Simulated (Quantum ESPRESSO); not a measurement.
Cs2KSbBr6, space group Fm-3m (No. 225):

```xyz
10
Lattice="0.0000 5.9878 5.9878 5.9878 0.0000 5.9878 5.9878 5.9878 0.0000" Properties=species:S:1:pos:R:3 pbc="T T T"
K      5.9878     5.9878     5.9878
Cs     8.9817     8.9817     8.9817
Cs     2.9939     2.9939     2.9939
Sb     0.0000     0.0000     0.0000
Br     2.8175     5.9878     5.9878
Br     9.1581     5.9878     5.9878
Br     5.9878     2.8175     5.9878
Br     5.9878     9.1581     5.9878
Br     5.9878     5.9878     2.8175
Br     5.9878     5.9878     9.1581
```
The geometry is a computed Materials Project entry, not a measured one. It is Cs2KSbBr6 in Fm-3m; whether this form has been observed was not checked. Stability against distortions was not tested.

```
site  Wyckoff letter  site symmetry
----  --------------  -------------
K                  b           m-3m
Cs                 c           -43m
Sb                 a           m-3m
Br                 e            4mm
```

Cores are frozen. Against all-electron runs on small test molecules, this scheme's |Vzz| missed by −5 % on Br.

### Question
Where does symmetry force the field gradient to vanish or to be axial, and what does a PBE PAW density (pw.x of a modified build of Quantum ESPRESSO, JTH datasets) with the all-electron reconstruction of Petrilli and co-workers give?

### Answer
```
site                                by symmetry  Vzz (a.u.)   η_Q
----  -----------------------------------------  ----------  ----
K                         vanishes (cubic site)           0     –
Cs                        vanishes (cubic site)           0     –
Sb                        vanishes (cubic site)           0     –
Br    axial, η = 0 (an axis of order 3 or more)       2.330  0.00
```
